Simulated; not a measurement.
Species: C₂H₂O₂, SMILES `O=C=CO` (C–C–O–H torsion 105°) (charge 0, multiplicity 1).

### Question
Give a relaxed geometry from r2SCAN-D4/def2-TZVP.

### Answer
This is not unique; one that fits is the end point of this relaxation, one of several conformers (outside a Z-matrix the atoms follow the SMILES, hydrogens last).
Cartesian coordinates (Å) in one orientation:
```xyz
6

O      2.129    -0.136     0.766
C      1.078     0.014     0.290
C     -0.107     0.191    -0.264
O     -1.146    -0.685     0.036
H     -0.222     0.941    -1.039
H     -1.750    -0.236     0.641
```
